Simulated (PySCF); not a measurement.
The numbers are results of PBE0-D4/def2-TZVP (PySCF), not measurements. Isolated molecules, 0 K electronic values unless said otherwise. One relaxed conformer stands for a flexible species; it need not be the lowest. Excitations are Tamm–Dancoff values on a coarser integration grid. The basis has no diffuse functions, so Rydberg states are missing or too high.

Reference species (SMILES): `O[SiH3]` (neutral, multiplicity 1).

- S1 excitation (TDA): 7.14 eV
- T1 excitation (TDA): 6.72 eV
- HOMO–LUMO gap: 8.77 eV

Changed species: `CO[SiH2]O` (C–O–Si–O torsion -164°, O–Si–O–H torsion 56°) (X = methoxy; the reference has X = H).

Question: What does the change do to the S1 excitation (TDA), T1 excitation (TDA) and HOMO–LUMO gap?

Answer: the S1 excitation (TDA) increases by 0.21 eV, to 7.35 eV; the T1 excitation (TDA) goes up by 0.31 eV, to 7.03 eV; the HOMO–LUMO gap drops by 0.04 eV, to 8.73 eV.
